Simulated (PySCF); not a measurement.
Gas-phase reaction: 2 CuH + Br2 → 2 CuBr + 2 H

Energies from PySCF, thermal terms from the rigid-rotor harmonic-oscillator model, ideal gas at 1 bar. † marks an energy on the PBE0/def2-TZVP geometry and frequencies; other levels use their own. MP2 and CCSD(T) freeze the core. 6-31G* has spherical d functions here. Open shells (unrestricted): H (multiplicity 2); the rest are closed-shell singlets. B3LYP is the form with VWN-RPA correlation. Br, Cu: all electrons, no relativistic terms. MP2 isn't extrapolated to the basis-set limit; its ΔH°(298 K) is -53.4 kJ in def2-SVP and 23.7 kJ in def2-TZVPP. CCSD(T) isn't extrapolated to the basis-set limit; its ΔH°(298 K) is -0.1 kJ in def2-SVP and 55.2 kJ in def2-TZVPP. The harmonic model lacks anharmonicity and excited electronic states, which grow with temperature; levels with a mode under 35 cm⁻¹ are left out. Warning, large T1 diagnostic: CuBr, CuH (CCSD(T)/def2-TZVPP†).

| level | ΔE electronic, kJ | ΔH°(298 K), kJ | ΔS°(298 K), J/K | ΔG°(2500 K), kJ |
|---|---|---|---|---|
| B3LYP/6-31G* | 35 | 17 | 86 | -247 |
| B3LYP/def2-TZVP† | 112 | 96 | 89 | -172 |
| CCSD(T)/def2-TZVPP† | 71 | 55 | 89 | -213 |
| M06-2X/def2-TZVP† | 24 | 8 | 89 | -260 |
| MP2/def2-TZVPP† | 39 | 24 | 89 | -245 |
| PBE/def2-TZVP† | 118 | 102 | 89 | -166 |
| PBE0/def2-QZVP† | 65 | 49 | 89 | -219 |
| PBE0/def2-TZVP | 67 | 51 | 89 | -217 |
| r2SCAN/def2-TZVP† | 88 | 72 | 89 | -196 |
| LDA/def2-TZVP† | 160 | 144 | 89 | -124 |
ΔH° is lowest at M06-2X/def2-TZVP† and highest at LDA/def2-TZVP†. No reference value is set beside these.
